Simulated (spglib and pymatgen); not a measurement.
# TaCrCo in Amm2

Space group Amm2 (No. 38); a = 7.9549 Å, b = 4.7923 Å, c = 8.1647 Å, α = β = γ = 90.00°

```tsv
atom	site	symmetry	x	y	z
Ta	4c	.m.	0.3165	0.0000	0.6698
Ta	4c	.m.	0.1892	0.0000	0.3374
Cr	2b	mm2	0.5000	0.5000	0.6650
Cr	4d	m..	0.0000	0.2550	0.0875
Cr	2a	mm2	0.0000	0.0000	0.8302
Co	4c	.m.	0.2571	0.0000	0.0002
Co	4e	m..	0.5000	0.2469	0.4077
```

In the conventional cell, repeated periodically, the Cr atom at (0.5000, 0.5000, 0.6650) of the first cell is replaced by Sc; no atom relaxes.

Q: Which space group has the crystal after this change?

A: Orthorhombic, point group mm2 (order 4, from 4), Pearson symbol oP24. Geometry alone; nothing is said of energy. Sites in one of the equivalent settings:

Space group Pmm2 (No. 25); a = 4.7923 Å, b = 7.9549 Å, c = 8.1647 Å, α = β = γ = 90.00°

```csv
atom,site,symmetry,x,y,z
Ta,2h,m..,0.5000,0.3165,0.8302
Ta,2h,m..,0.5000,0.1892,0.1626
Sc,1d,mm2,0.5000,0.5000,0.3350
Cr,2e,.m.,0.2550,0.0000,0.9125
Cr,1c,mm2,0.5000,0.0000,0.6698
Co,2h,m..,0.5000,0.2571,0.4998
Co,2f,.m.,0.2531,0.5000,0.0923
Ta,2g,m..,0.0000,0.3165,0.3302
Ta,2g,m..,0.0000,0.1892,0.6626
Cr,1b,mm2,0.0000,0.5000,0.8350
Cr,2e,.m.,0.2450,0.0000,0.4125
Cr,1a,mm2,0.0000,0.0000,0.1698
Co,2g,m..,0.0000,0.2571,0.9998
Co,2f,.m.,0.2469,0.5000,0.5924
```

Coordinates from mp-1218022 of the Materials Project (computed, not measured). Analysis: spglib and pymatgen, 0.01 Å.
